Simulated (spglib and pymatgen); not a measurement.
CeSi2Ir structure problem

```
CeSi2Ir
1.0
    2.10713    -8.38935     0.00000
    2.10713     8.38935     0.00000
    0.00000     0.00000     4.19958
Ce Si Ir
2 4 2
Direct
  0.89374   0.10626   0.75000
  0.10626   0.89374   0.25000
  0.53685   0.46315   0.75000
  0.46315   0.53685   0.25000
  0.25006   0.74994   0.75000
  0.74994   0.25006   0.25000
  0.67762   0.32238   0.75000
  0.32238   0.67762   0.25000
```

Problem. Compute the reciprocal basis b1, b2, b3 (a_i·b_j = 2π δ_ij).

Solution. rows in 1/Å:
```
 1.4909  -0.3745   0.0000
 1.4909   0.3745   0.0000
 0.0000   0.0000   1.4961
```

Zone volume 1.671 Å⁻³.

Problem. How many irreducible k-points remain of a Γ-centred 8×8×8 mesh, with time reversal?

Solution. 105 of 512.

The structure is the DFT-relaxed one (GGA, GGA+U or r2SCAN) of Materials Project entry mp-1079402. (spglib and pymatgen; tolerance 0.01 Å.)
